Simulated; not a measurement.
The pair A = CH2O (SMILES C=O) (first 4 atoms), B = AsH3 (SMILES [AsH3]); geometry from B3LYP-D3(BJ)/def2-TZVP.
(charge 0, multiplicity 1):
```xyz
8

C      0.000     0.249    -0.409
O      0.363     1.054     0.405
H     -0.205    -0.803    -0.135
H     -0.147     0.520    -1.471
As     0.439    -0.776     3.070
H      1.782    -0.063     3.134
H      0.584    -1.318     4.492
H     -0.317     0.456     3.545
```

Frozen-core correlation. Filled d and f shells under p-block atoms count as core. MP2 and its Hartree–Fock in aug-cc-pVQZ, aug-cc-pVTZ are density fitted.

Programs: an electronic-structure code (Gaussian basis) for Hartree–Fock, density functionals and correlated methods. Values without a source in brackets are computed.

The counterpoise-corrected interaction energy is E(AB) − E(A in the pair's basis) − E(B in the pair's basis). Total energies (hartree):

| level | AB | A in the pair's basis | B in the pair's basis |
|---|---|---|---|
| HF/aug-cc-pVTZ | -2349.8883435 | -113.9142242 | -2235.9737278 |
| MP2/aug-cc-pVTZ | -2350.4538161 | -114.3163614 | -2236.1341867 |
| HF/aug-cc-pVQZ | -2349.8991423 | -113.9215616 | -2235.9772073 |
| MP2/aug-cc-pVQZ | -2350.4987417 | -114.3484211 | -2236.1469034 |
| CCSD(T)/aug-cc-pVTZ | -2350.5131810 | -114.3429494 | -2236.1671247 |

Work out the counterpoise-corrected interaction energy at the basis-set limit: extrapolate the MP2 correlation part as X⁻³, take Hartree–Fock from the larger set, and add the CCSD(T) − MP2 difference of aug-cc-pVTZ.


1. Differences (1 hartree = 627.509 kcal/mol): HF/aug-cc-pVTZ -0.246; MP2/aug-cc-pVTZ -2.051; HF/aug-cc-pVQZ -0.234; MP2/aug-cc-pVQZ -2.144; CCSD(T)/aug-cc-pVTZ -1.950.
2. Correlation parts, MP2 less HF: -1.805 in aug-cc-pVTZ (X = 3), -1.910 in aug-cc-pVQZ (X = 4).
3. Limit (4³·(-1.910) − 3³·(-1.805))/(4³ − 3³) = -1.987; with HF/aug-cc-pVQZ it gives -2.221.
4. CCSD(T) less MP2 in aug-cc-pVTZ: 0.101.
Result: -2.12 kcal/mol, against -2.05 at MP2/aug-cc-pVTZ. It is an estimate of this method's limit, not of the exact value.

The program is a code for electronic structure.
